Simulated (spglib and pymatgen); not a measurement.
```cif
data_Si6V10
_chemical_formula_sum 'V10 Si6'
_space_group_name_H-M_alt 'P63/mcm'
_space_group_IT_number 193
_space_group_name_Hall '-P 6c 2'
_cell_length_a 7.11208
_cell_length_b 7.11208
_cell_length_c 4.80535
_cell_angle_alpha 90.000
_cell_angle_beta 90.000
_cell_angle_gamma 120.000
loop_
_atom_site_label
_atom_site_type_symbol
_atom_site_symmetry_multiplicity
_atom_site_Wyckoff_symbol
_atom_site_fract_x
_atom_site_fract_y
_atom_site_fract_z
_atom_site_occupancy
V1 V 6 g 0.24593 0.24593 0.75000 1
V2 V 4 d 0.33333 0.66667 0.00000 1
Si1 Si 6 g 0.39536 0.39536 0.25000 1
```

Problem. List the strongest reflections for neutron radiation (λ = 1.5401 Å).

Solution. Simulated powder pattern, neutron, λ = 1.5401 Å (kinematic, ideal powder, no thermal factors, coherent scattering alone; the 30 strongest lines at most, above 1 %, up to 2θ = 90°):

| 2θ (°) | d (Å) | I/Imax (%) | hkl |
|---|---|---|---|
| 14.36 | 6.159 | 14 | (1 0 -1 0) |
| 25.01 | 3.556 | 28 | (1 1 -2 0) |
| 28.96 | 3.080 | 29 | (2 0 -2 0) |
| 31.26 | 2.858 | 100 | (1 1 -2 1) |
| 37.39 | 2.403 | 18 | (0002) |
| 40.24 | 2.238 | 6.7 | (1 0 -1 2) |
| 43.13 | 2.095 | 23 | (2 1 -3 1) |
| 44.06 | 2.053 | 11 | (3 0 -3 0) |
| 45.51 | 1.991 | 10 | (1 1 -2 2) |
| 47.97 | 1.894 | 19 | (2 0 -2 2) |
| 53.59 | 1.708 | 11 | (3 1 -4 0) |
| 55.01 | 1.668 | 13 | (2 2 -4 1) |
| 57.16 | 1.610 | 51 | (3 1 -4 1) |
| 59.12 | 1.561 | 21 | (3 0 -3 2) |
| 63.64 | 1.460 | 30 | (1 1 -2 3) |
| 66.04 | 1.413 | 16 | (3 2 -5 0) |
| 67.16 | 1.392 | 21 | (3 1 -4 2) |
| 69.91 | 1.344 | 4.3 | (4 1 -5 0) |
| 71.40 | 1.320 | 11 | (2 1 -3 3) |
| 72.88 | 1.296 | 5.4 | (4 0 -4 2) |
| 77.38 | 1.232 | 18 | (5 0 -5 0) |
| 78.43 | 1.218 | 21 | (3 2 -5 2) |
| 79.73 | 1.201 | 4.2 | (0004) |
| 80.64 | 1.190 | 7.9 | (2 2 -4 3) |
| 82.45 | 1.168 | 31 | (3 1 -4 3) |
| 82.84 | 1.164 | 4.8 | (4 2 -6 0) |
| 85.15 | 1.138 | 7.5 | (1 1 -2 4) |
| 85.80 | 1.131 | 35 | (4 2 -6 1) |
| 86.95 | 1.119 | 10 | (2 0 -2 4) |
| 89.25 | 1.096 | 27 | (5 0 -5 2) |

Structure: Materials Project mp-570483, relaxed with DFT. By spglib and pymatgen, symprec 0.01 Å.
